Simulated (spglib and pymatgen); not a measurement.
# HPb₂IO₂: one structure

An unreduced description of a crystal follows.

```yaml
crystal:
  lattice:
    - [15.73544, 0.00000, 0.00000]
    - [4.61706, 2.14118, 9.42558]
    - [12.48478, 0.00000, 9.42558]
  atoms:
    - { symbol: H, position: [0.89331, 0.41112, 0.60770] }
    - { symbol: H, position: [0.22819, 0.41112, 0.88806] }
    - { symbol: I, position: [0.32017, 0.41112, 0.97714] }
    - { symbol: I, position: [0.80133, 0.41112, 0.51862] }
    - { symbol: O, position: [0.14737, 0.41112, 0.91369] }
    - { symbol: O, position: [0.97413, 0.41112, 0.58207] }
    - { symbol: O, position: [0.41927, 0.41112, 0.13999] }
    - { symbol: O, position: [0.70223, 0.41112, 0.35577] }
    - { symbol: Pb, position: [0.94413, 0.41112, 0.19819] }
    - { symbol: Pb, position: [0.17737, 0.41112, 0.29757] }
    - { symbol: Pb, position: [0.53873, 0.41112, 0.59476] }
    - { symbol: Pb, position: [0.58277, 0.41112, 0.90100] }
```

Q: Find the space group, the conventional cell and the occupied Wyckoff positions.

A: Monoclinic, point group 2/m, Pearson symbol mS24; the primitive cell holds 12 atoms. Sites, in one of the equivalent choices of origin:

Space group C2/m (No. 12); a = 15.7354 Å, b = 4.2824 Å, c = 9.9704 Å, α = γ = 90.00°, β = 109.03°

```tsv
atom	site	symmetry	x	y	z
H	4i	m	0.3076	0.0000	0.1402
Pb	4i	m	0.3337	0.0000	0.4503
Pb	4i	m	0.1751	0.5000	0.1531
I	4i	m	0.4887	0.0000	0.2293
O	4i	m	0.2494	0.0000	0.6079
O	4i	m	0.2524	0.0000	0.1658
```

Structure: Materials Project mp-1102812, relaxed with DFT. Worked out with spglib and pymatgen to 0.01 Å.
